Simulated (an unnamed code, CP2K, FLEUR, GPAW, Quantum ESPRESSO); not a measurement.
## One structure in several programs: LuPd (P1, 2 atoms in the cell)

Self-consistent single point.

```yaml
crystal:
  lattice:
    - [3.40963, 0.00000, 0.00000]
    - [0.00000, 3.40963, 0.00000]
    - [0.00000, 0.00000, 3.40963]
  atoms:
    - { symbol: Lu, position: [0.00334, 0.00594, 0.00051] }
    - { symbol: Pd, position: [0.49666, 0.49406, 0.49950] }
```

All programs got the same cell, k-point mesh and kind of occupations (in the unnamed code's words: kpoints.mp_grid.grid = 7 7 7; scf.occupations.method = gaussian; scf.occupations.width = 0.136 eV); potentials, basis and cutoffs are each program's usual ones.

| code | model | pressure (GPa) | largest force (eV/Å) | cutoff |
|---|---|---|---|---|
| unnamed code | LDA (PW92), default PAW files made with PBE | -5.41 | 0.116 | 420 eV |
| FLEUR | LDA (Perdew-Zunger), all-electron FLAPW (FLEUR), scalar-relativistic valence | – | 0.127 | Kmax 3.9 1/bohr |
| GPAW | LDA (Perdew-Wang 92), GPAW PAW datasets LDA (gpaw-data 1.0.1) | -5.02 | 0.121 | 850 eV |
| Quantum ESPRESSO | LDA (PZ), PSlibrary PAW (LDA) pseudopotentials | -7.20 | 0.100 | 50 Ry |
| CP2K | LDA (Pade form), GPW, DZVP-MOLOPT-SR-GTH basis, GTH-PADE potentials (GTH_POTENTIALS) | -8.98 | 0.076 | grid 500 Ry |

A dash marks a value that a program does not give, or that is left out as unsure.

The spread over the programs that give each value: pressure within 3.96 GPa; largest force within 0.051 eV/Å.

The starting cell comes from a database of computed structures (which also holds hypothetical and non-ambient phases and stackings), without a prior relaxation at this level. Its atoms were displaced at random from the sites of space group no. 221. On the unnamed code's run: Spin-orbit coupling is off. Spin polarisation is off. In the base run, with a pressure of about -5 GPa the cell is away from its equilibrium volume at this level.

Q: Why do the programs differ, and what cannot be compared?

A: Differences of this kind can come from the potentials, where these differ, and from what each basis and cutoff leave unconverged. The valence holds different numbers of electrons (unnamed code 43, FLEUR 41, GPAW 41, Quantum ESPRESSO 21, CP2K 43). The zero of total energies and Fermi levels follows the potentials and each program's conventions, so they are not compared here. CP2K uses small atom-centred bases, whose incompleteness enters pressures, forces and empty levels differently from a plane-wave cutoff. FLEUR treats all electrons, but the usual bases taken here (sphere radii, linearisation, local orbitals, empty states) were not tested for convergence, so the values are no reference for the others. The unnamed code's pressure is given at a fixed set of plane waves, as the other plane-wave codes print theirs; with its correction for the finite basis it is -5.36 GPa. The same LDA comes in different parametrisations, which differ slightly. In the pressure, Quantum ESPRESSO (by 1.79) and CP2K (by 3.58) lie more than 1 GPa from the median of the plane-wave programs.

Left out of this page: ABINIT (stopped by limits of time or memory); Elk (not drawn, or without a comparable value).

Keys are those of the unnamed code.
